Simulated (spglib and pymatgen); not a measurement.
```
CELL_PARAMETERS angstrom
      5.83176     0.00000     0.00000
      0.00000     7.79357     0.00000
      0.00000     0.00000     5.36174
ATOMIC_POSITIONS crystal
  Nd 0.57625 0.75000 0.47542
  Nd 0.42375 0.25000 0.52458
  Nd 0.92375 0.25000 0.97542
  Nd 0.07625 0.75000 0.02458
  Rh 0.00000 0.50000 0.50000
  Rh 0.50000 0.50000 0.00000
  Rh 0.50000 0.00000 0.00000
  Rh 0.00000 0.00000 0.50000
  O  0.19592 0.44745 0.81525
  O  0.80408 0.55255 0.18475
  O  0.30408 0.55255 0.31525
  O  0.69592 0.44745 0.68475
  O  0.69592 0.05255 0.68475
  O  0.30408 0.94745 0.31525
  O  0.80408 0.94745 0.18475
  O  0.19592 0.05255 0.81525
  O  0.03375 0.25000 0.39076
  O  0.96625 0.75000 0.60924
  O  0.46625 0.75000 0.89076
  O  0.53375 0.25000 0.10924
```

**Question.** Convert this structure to an XYZ file.

**Answer.** 
```xyz
20
Lattice="5.8318 0.0000 0.0000 0.0000 7.7936 0.0000 0.0000 0.0000 5.3617" Properties=species:S:1:pos:R:3 pbc="T T T"
Nd     3.3606     5.8452     2.5491
Nd     2.4712     1.9484     2.8127
Nd     5.3871     1.9484     5.2299
Nd     0.4447     5.8452     0.1318
Rh     0.0000     3.8968     2.6809
Rh     2.9159     3.8968     0.0000
Rh     2.9159     0.0000     0.0000
Rh     0.0000     0.0000     2.6809
O      1.1426     3.4872     4.3712
O      4.6892     4.3063     0.9906
O      1.7733     4.3063     1.6903
O      4.0584     3.4872     3.6715
O      4.0584     0.4096     3.6715
O      1.7733     7.3840     1.6903
O      4.6892     7.3840     0.9906
O      1.1426     0.4096     4.3712
O      0.1968     1.9484     2.0952
O      5.6349     5.8452     3.2666
O      2.7191     5.8452     4.7760
O      3.1127     1.9484     0.5857
```

Coordinates from mp-4582 of the Materials Project (computed, not measured). Analysis: spglib and pymatgen, 0.01 Å.
